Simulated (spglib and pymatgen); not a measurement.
Space group I-4m2 (No. 119); a = 9.1609 Å, b = 9.1609 Å, c = 12.7771 Å, α = 90.00°, β = 90.00°, γ = 90.00°

| atom | site | symmetry | x | y | z |
|---|---|---|---|---|---|
| In | 4e | 2mm. | 0.0000 | 0.0000 | 0.2462 |
| Hg | 2d | -4m2 | 0.5000 | 0.0000 | 0.2500 |
| Hg | 8g | ..2 | 0.2270 | 0.2270 | 0.0000 |
| Te | 8i | .m. | 0.0000 | 0.2706 | 0.1419 |
| Te | 8i | .m. | 0.2485 | 0.0000 | 0.3804 |

All Hg atoms are moved by 0.15 Å along [010], the rest is kept.

### Question
Give the symmetry of the changed crystal and its independent sites.

### Answer
Monoclinic, point group m (order 2, from 8), Pearson symbol mS30. Geometry alone; nothing is said of energy. Sites in one of the equivalent settings:

Space group Cm (No. 8); a = 15.7218 Å, b = 9.1609 Å, c = 9.1609 Å, α = 90.00°, β = 125.64°, γ = 90.00°

```csv
atom,site,symmetry,x,y,z
In,2a,m,0.7538,0.0000,0.7538
In,2a,m,0.2462,0.0000,0.2462
Hg,2a,m,0.2500,0.0000,0.7336
Hg,4b,1,0.0000,0.2270,0.7566
Hg,4b,1,0.0000,0.2270,0.2106
Te,2a,m,0.3581,0.5000,0.5875
Te,4b,1,0.1419,0.2706,0.1419
Te,2a,m,0.3581,0.5000,0.1288
Te,2a,m,0.3804,0.0000,0.1319
Te,4b,1,0.6196,0.2485,0.6196
Te,2a,m,0.3804,0.0000,0.6289
```

Structure: Materials Project mp-1212052, relaxed with DFT. Worked out with spglib and pymatgen to 0.01 Å.
